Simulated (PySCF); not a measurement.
Gas-phase reaction: 2 SiCl2F2 + Cl2 → 2 SiCl3 + 4 F

Method: PySCF energies plus ideal-gas RRHO corrections (1 bar). † marks an energy on the PBE0/def2-TZVP geometry and frequencies; other levels use their own. Open shells (unrestricted): SiCl3 (multiplicity 2), F (multiplicity 2, electronic degeneracy 6); the rest are closed-shell singlets. Spin-orbit splitting is ignored; it lowers the true energy and changes the entropy of F. The harmonic model lacks anharmonicity and excited electronic states, which grow with temperature; levels with a mode under 35 cm⁻¹ are left out.

ΔH° and ΔS° at 298 K: BLYP/def2-TZVP† 1883 kJ, 413 J/K; PBE/def2-SVP 1867 kJ, 411 J/K; PBE0/def2-SVP† 1758 kJ, 413 J/K; PBE0/def2-TZVP 1835 kJ, 413 J/K; ωB97X-V/def2-TZVP† 1901 kJ, 413 J/K.

Problem. With the heat capacities included, give log10 K (1 bar) at 600, 800, 1000, 1600, 2000 K from BLYP/def2-TZVP†, PBE/def2-SVP, PBE0/def2-SVP†, PBE0/def2-TZVP, ωB97X-V/def2-TZVP†.

Solution. 
| T (K) | BLYP/def2-TZVP† | PBE/def2-SVP | PBE0/def2-SVP† | PBE0/def2-TZVP | ωB97X-V/def2-TZVP† |
|---|---|---|---|---|---|
| 600 | -142.1 | -140.9 | -131.2 | -137.9 | -143.7 |
| 800 | -101.0 | -100.2 | -92.9 | -97.9 | -102.2 |
| 1000 | -76.4 | -75.7 | -69.8 | -73.8 | -77.3 |
| 1600 | -39.3 | -39.0 | -35.3 | -37.8 | -39.9 |
| 2000 | -27.0 | -26.8 | -23.7 | -25.8 | -27.5 |
